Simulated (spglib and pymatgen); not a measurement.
# CaZn(GeO3)2 in C2/c

Space group C2/c (No. 15); a = 10.318 Å, b = 9.111 Å, c = 5.513 Å, α = 90.00°, β = 105.51°, γ = 90.00°

```tsv
atom	site	symmetry	x	y	z
Ca	4e	2	0.0000	0.3031	0.2500
Zn	4e	2	0.0000	0.0934	0.7500
Ge	8f	1	0.2843	0.0981	0.2255
O	8f	1	0.1415	0.4701	0.0163
O	8f	1	0.3638	0.2606	0.3452
O	8f	1	0.1085	0.0927	0.1342
```

Decompose the zone-centre vibrations into irreducible representations and say which are IR or Raman active.

Point group 2/m, 20 atoms in the primitive cell, 60 modes. Γ = 14Ag + 16Bg + 14Au + 16Bu. Acoustic: Au + 2Bu. IR active: 13Au + 14Bu. Raman active: 14Ag + 16Bg. Silent: none. (Labels as in phonopy's character tables, standard setting.)

Can this crystal be polar, piezoelectric or chiral, and how many independent tensor components has it?

Point group: 2/m
Centre of inversion: yes
Chiral (Sohncke) group: no
Spontaneous polarisation: forbidden
Dielectric tensor: 4 independent; non-zero ε11, ε22, ε33, ε13
Piezoelectric tensor: all zero
Elastic tensor: 13 independent; non-zero C11, C12, C13, C15, C22, C23, C25, C33, C35, C44, C46, C55, C66

(Cartesian frame: b along y, a along x; Voigt indices.)

Structure: Materials Project mp-12326, relaxed with DFT. Analysis: spglib and pymatgen, 0.01 Å.
